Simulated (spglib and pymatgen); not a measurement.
This cell was written in a non-standard basis with a shifted origin.

```
SmGa
1.0
    0.00000   -11.12474     4.12874
    2.20902    -5.56237     0.00000
    2.20902     5.56237     4.12874
Ga Sm
4 4
Direct
  0.13176   0.53497   0.36915
  0.80965   0.71286   0.19126
  0.30965   0.21286   0.69126
  0.63176   0.03497   0.86915
  0.27571   0.67892   0.22520
  0.77571   0.17892   0.72520
  0.66570   0.56891   0.33521
  0.16570   0.06891   0.83521
```

Question: What is the symmetry of this crystal? Give space group, standard cell and sites.

Answer: Orthorhombic, point group mmm, Pearson symbol oS8; the primitive cell holds 4 atoms. Sites, in one of the equivalent choices of origin:

Space group Cmcm (No. 63); a = 4.4180 Å, b = 11.1247 Å, c = 4.1287 Å, α = β = γ = 90.00°

```csv
atom,site,symmetry,x,y,z
Sm,4c,m2m,0.0000,0.1400,0.2500
Ga,4c,m2m,0.0000,0.4279,0.2500
```

The structure is the DFT-relaxed one (GGA, GGA+U or r2SCAN) of Materials Project entry mp-999177. Analysis: spglib and pymatgen, 0.01 Å.
